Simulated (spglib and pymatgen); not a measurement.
# EuCuSeF: a form to analyse

```
EuCuSeF
1.0
    4.04465     0.00000     0.00000
    0.00000     4.04465     0.00000
    0.00000     0.00000     8.83025
Eu Cu Se F
2 2 2 2
Direct
  0.00000   0.50000   0.66788
  0.50000   0.00000   0.33212
  0.50000   0.50000   0.00000
  0.00000   0.00000   0.00000
  0.50000   0.00000   0.82747
  0.00000   0.50000   0.17253
  0.00000   0.00000   0.50000
  0.50000   0.50000   0.50000
```

Problem. Give the reciprocal lattice vectors (with 2π) and the volume of the Brillouin zone.

Solution. rows in 1/Å:
```
1.5535  0.0000  0.0000
0.0000  1.5535  0.0000
0.0000  0.0000  0.7116
```

Zone volume 1.717 Å⁻³.

Problem. How many irreducible k-points remain of a Γ-centred 12×12×6 mesh, with time reversal?

Solution. 112 of 864.

Coordinates from mp-21356 of the Materials Project (computed, not measured). Analysis: spglib and pymatgen, 0.01 Å.
